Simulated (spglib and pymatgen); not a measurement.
Er2ReC2 structure problem

```yaml
crystal:
  lattice:
    - [6.51373, 0.00000, 0.00000]
    - [0.00000, 5.03943, 0.00000]
    - [0.00000, 0.00000, 9.75805]
  atoms:
    - { symbol: Er, position: [0.03486, 0.75000, 0.28441] }
    - { symbol: Er, position: [0.96514, 0.25000, 0.71559] }
    - { symbol: Er, position: [0.46514, 0.25000, 0.78441] }
    - { symbol: Er, position: [0.53486, 0.75000, 0.21559] }
    - { symbol: Er, position: [0.17730, 0.75000, 0.94228] }
    - { symbol: Er, position: [0.82270, 0.25000, 0.05772] }
    - { symbol: Er, position: [0.32270, 0.25000, 0.44228] }
    - { symbol: Er, position: [0.67730, 0.75000, 0.55772] }
    - { symbol: Re, position: [0.78184, 0.25000, 0.36773] }
    - { symbol: Re, position: [0.21816, 0.75000, 0.63227] }
    - { symbol: Re, position: [0.71816, 0.75000, 0.86773] }
    - { symbol: Re, position: [0.28184, 0.25000, 0.13227] }
    - { symbol: C, position: [0.17543, 0.25000, 0.94878] }
    - { symbol: C, position: [0.82457, 0.75000, 0.05122] }
    - { symbol: C, position: [0.32457, 0.75000, 0.44878] }
    - { symbol: C, position: [0.67543, 0.25000, 0.55122] }
    - { symbol: C, position: [0.04971, 0.25000, 0.25897] }
    - { symbol: C, position: [0.95029, 0.75000, 0.74103] }
    - { symbol: C, position: [0.45029, 0.75000, 0.75897] }
    - { symbol: C, position: [0.54971, 0.25000, 0.24103] }
```

### Question
Compute the reciprocal basis b1, b2, b3 (a_i·b_j = 2π δ_ij).

### Answer
rows in 1/Å:
```
0.9646  0.0000  0.0000
0.0000  1.2468  0.0000
0.0000  0.0000  0.6439
```

Zone volume 0.7744 Å⁻³.

### Question
How many irreducible k-points remain of a Γ-centred 4×6×4 mesh, with time reversal?

### Answer
36 of 96.

Structure: Materials Project mp-20799, relaxed with DFT. Analysis: spglib and pymatgen, 0.01 Å.
